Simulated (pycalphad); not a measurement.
All values are pycalphad results on the COST 507 light-alloy database (1999) (1 atm), not direct measurements. The database dates from 1999; later assessments differ in places, in temperatures and in the compounds included. Kinetics are ignored, which matters at the lower temperatures.

# Al-5.1W (at.%): equilibrium cooling sequence

```
T (K)       phases above    phases below
--------  --------------  --------------
1527.0            liquid   AL4W + liquid
1150 ± 1   AL4W + liquid   AL5W + liquid
969.5      AL5W + liquid  AL12W + liquid
933.5     AL12W + liquid     AL12W + fcc
```

Changes were sought between steps of 25 K, so a narrower field can be missed.

Database names, with the compositions (at.%) that they take in these runs: AL4W: Al 80 W 20; AL5W: Al 83 W 17; AL12W: Al 92 W 8.
